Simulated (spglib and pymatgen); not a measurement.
```
Sm(MgBi)2
1.0
    4.86969     0.00000     0.00000
   -2.43484     4.21728     0.00000
    0.00000     0.00000     7.40571
Sm Mg Bi
1 2 2
Direct
  0.00000   0.00000   0.00000
  0.33333   0.66667   0.35748
  0.66667   0.33333   0.64252
  0.33333   0.66667   0.75958
  0.66667   0.33333   0.24042
```

Q: Compute the reciprocal basis b1, b2, b3 (a_i·b_j = 2π δ_ij).

A: rows in 1/Å:
```
1.2903  0.7449  0.0000
0.0000  1.4899  0.0000
0.0000  0.0000  0.8484
```

Zone volume 1.631 Å⁻³.

Q: Reduce the Γ-centred 5×5×3 Monkhorst–Pack mesh by symmetry and time reversal: how many points are left?

A: 12 of 75.

The structure is the DFT-relaxed one (GGA, GGA+U or r2SCAN) of Materials Project entry mp-1068021. (spglib and pymatgen; tolerance 0.01 Å.)
